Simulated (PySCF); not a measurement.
Gas-phase reaction: Si(NH2)4 + 3 SiH4 ⇌ 4 H3SiNH2

Energies from PySCF (xtb for GFN2), thermal terms from the rigid-rotor harmonic-oscillator model, ideal gas at 1 bar. † marks an energy on the PBE0/def2-TZVP geometry and frequencies; other levels use their own. 6-31G* has spherical d functions here. All species are closed-shell singlets. B3LYP is the form with VWN-RPA correlation. Si(NH2)4, H3SiNH2: computed as isolated molecules; such fragments, hydroxides, amides, oligomers or adducts are transient or little studied in the gas. The harmonic model lacks anharmonicity and excited electronic states, which grow with temperature; levels with a mode under 35 cm⁻¹ are left out. Internal rotation in Si(NH2)4, H3SiNH2 is treated as a harmonic vibration of one conformer, which makes the entropy rough.

```json
[
 {"level": "B3LYP/6-31G*", "ΔE electronic, kJ": "83", "ΔH°(298 K), kJ": "86", "ΔS°(298 K), J/K": "102", "ΔG°(2000 K), kJ": "-109"},
 {"level": "GFN2-xTB", "ΔE electronic, kJ": "-32", "ΔH°(298 K), kJ": "-33", "ΔS°(298 K), J/K": "80", "ΔG°(2000 K), kJ": "-186"},
 {"level": "M06-2X/def2-TZVP†", "ΔE electronic, kJ": "87", "ΔH°(298 K), kJ": "89", "ΔS°(298 K), J/K": "107", "ΔG°(2000 K), kJ": "-117"},
 {"level": "PBE0/def2-SVP†", "ΔE electronic, kJ": "81", "ΔH°(298 K), kJ": "83", "ΔS°(298 K), J/K": "107", "ΔG°(2000 K), kJ": "-124"},
 {"level": "PBE0/def2-TZVP", "ΔE electronic, kJ": "82", "ΔH°(298 K), kJ": "84", "ΔS°(298 K), J/K": "107", "ΔG°(2000 K), kJ": "-123"},
 {"level": "r2SCAN/def2-TZVP†", "ΔE electronic, kJ": "89", "ΔH°(298 K), kJ": "90", "ΔS°(298 K), J/K": "107", "ΔG°(2000 K), kJ": "-116"},
 {"level": "LDA/def2-TZVP†", "ΔE electronic, kJ": "98", "ΔH°(298 K), kJ": "99", "ΔS°(298 K), J/K": "107", "ΔG°(2000 K), kJ": "-107"}
]
```
ΔH° is lowest at GFN2-xTB and highest at LDA/def2-TZVP†. No reference value is set beside these.
